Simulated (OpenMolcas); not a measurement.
Spin-orbit levels of [CuBr2F4]4-

[CuBr2F4]4-, a model complex in vacuum: octahedral, cis, Cu–Br 2.63 Å; Cu–F 2.04 Å; shape imposed, not necessarily the one it adopts.

```xyz
7

Cu     0.0000     0.0000     0.0000
Br     2.6330     0.0000     0.0000
F     -2.0380     0.0000     0.0000
Br     0.0000     2.6330     0.0000
F      0.0000    -2.0380     0.0000
F      0.0000     0.0000     2.0380
F      0.0000     0.0000    -2.0380
```

Levels from SA-CASSCF(9,5) on the 3d orbitals, SC-NEVPT2, ANO-RCC-VDZP on Cu, F and ANO-RCC-VDZ on Br, scalar-relativistic DKH2, RICD integrals (OpenMolcas), with spin-orbit coupling by RASSI and atomic mean-field integrals over 10 states.

| E (cm⁻¹) | states | spin-free parts |
|---|---|---|
| 0.0 | 2 | 2E parentage 98 % |
| 2940 | 2 | 2E parentage 96 %, 2T2 parentage 4 % |
| 6270 | 2 | 2T2 parentage 99 % |
| 7400 | 2 | 2T2 parentage 98 % |
| 8460 | 2 | 2T2 parentage 97 %, 2E parentage 3 % |

The minimal active space holds the metal's open shell only. All energies are vertical, at one fixed geometry that need not be a minimum. Gaps under about 300 cm⁻¹ between spin-free states are not resolved by the perturbation step. Anions stand alone here, with no counter-ions or solvent.
